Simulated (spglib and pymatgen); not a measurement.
This cell was written in a non-standard basis with a shifted origin.

```xyz
24
Lattice="7.4930 1.7094 -9.3264 7.7962 7.5475 -8.0128 1.6625 -6.5472 1.3845" Properties=species:S:1:pos:R:3 pbc="T T T"
B      8.3636     3.7372    -9.1612
B      6.3958    -2.9296    -5.1633
B     10.9310     3.3575   -11.1315
B      5.3043    -1.9413    -4.1082
B      8.6276    -0.7061    -6.2048
B      1.8043    -0.7764    -1.2521
B      5.4622    -0.1254    -3.7459
B     11.6120     1.9779   -11.9903
B     11.6246     4.9976   -11.2058
B     14.1620     2.8155   -13.6280
B      9.4551     2.7489   -10.2163
B     15.5905     2.5139   -14.7480
B      8.3936     5.5396    -8.7093
B      3.1474    -1.1702    -2.3342
B      7.7950    -2.2458    -6.0029
B      8.6270    -3.4938    -6.9371
Er    10.5637    -1.4405    -9.9667
Er     5.9105    -0.4735    -6.3224
Er     8.8489     1.2811    -8.0020
Er     4.1957     2.2481    -4.3577
V      8.0564    -1.6843    -8.2041
V     11.3583     1.5678    -9.7550
V      6.7030     2.4920    -6.1203
V     11.1972     6.7873   -12.5823
```

Q: Determine the space group and list the independent atoms.

A: Orthorhombic, point group mmm, Pearson symbol oP24; the primitive cell holds 24 atoms. Sites, in one of the equivalent choices of origin:

Space group Pbam (No. 55); a = 5.992 Å, b = 11.593 Å, c = 3.413 Å, α = 90.00°, β = 90.00°, γ = 90.00°

| atom | site | symmetry | x | y | z |
|---|---|---|---|---|---|
| Er | 4h | ..m | 0.3756 | 0.3487 | 0.5000 |
| V | 4h | ..m | 0.3720 | 0.0835 | 0.5000 |
| B | 4g | ..m | 0.2129 | 0.1859 | 0.0000 |
| B | 4g | ..m | 0.1349 | 0.0323 | 0.0000 |
| B | 4g | ..m | 0.0228 | 0.3074 | 0.0000 |
| B | 4g | ..m | 0.1150 | 0.4523 | 0.0000 |

Coordinates from mp-10983 of the Materials Project (computed, not measured). Worked out with spglib and pymatgen to 0.01 Å.
